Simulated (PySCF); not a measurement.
Gas-phase reaction: 4 H₃SiNH₂ + F₂ = 4 NH₃ + 2 SiH + 2 SiH₃F

Energies from PySCF, thermal terms from the rigid-rotor harmonic-oscillator model, ideal gas at 1 bar. † marks an energy on the PBE0/def2-TZVP geometry and frequencies; other levels use their own. CCSD(T) freezes the core. 6-31G* has spherical d functions here. Open shells (unrestricted): SiH (multiplicity 2, electronic degeneracy 4); the rest are closed-shell singlets. Spin-orbit splitting is ignored; it lowers the true energy and changes the entropy of SiH. B3LYP is the form with VWN-RPA correlation. H₃SiNH₂: computed as isolated molecules; such fragments, hydroxides, amides, oligomers or adducts are transient or little studied in the gas. CCSD(T) isn't extrapolated to the basis-set limit; its ΔH°(298 K) is 31.1 kJ in def2-SVP and 26.5 kJ in def2-TZVPP. The harmonic model lacks anharmonicity and excited electronic states, which grow with temperature; levels with a mode under 35 cm⁻¹ are left out. Internal rotation in H₃SiNH₂ is treated as a harmonic vibration of one conformer, which makes the entropy rough. Warning, large T1 diagnostic: SiH (CCSD(T)/def2-TZVPP†).

ΔH° and ΔS° at 298 K: B3LYP/def2-TZVP† 22 kJ, 384 J/K; CCSD(T)/def2-TZVPP† 27 kJ, 384 J/K; HF/6-31G* -98 kJ, 387 J/K.

Question: With the heat capacities included, give log10 K (1 bar) at 500, 800, 1000, 1400, 1800 K from B3LYP/def2-TZVP†, CCSD(T)/def2-TZVPP†, HF/6-31G*.

Answer: 
```tsv
T (K)	B3LYP/def2-TZVP†	CCSD(T)/def2-TZVPP†	HF/6-31G*
500	17.7	17.2	30.4
800	18.2	17.9	26.2
1000	18.2	18.0	24.7
1400	18.0	17.8	22.7
1800	17.6	17.5	21.4
```
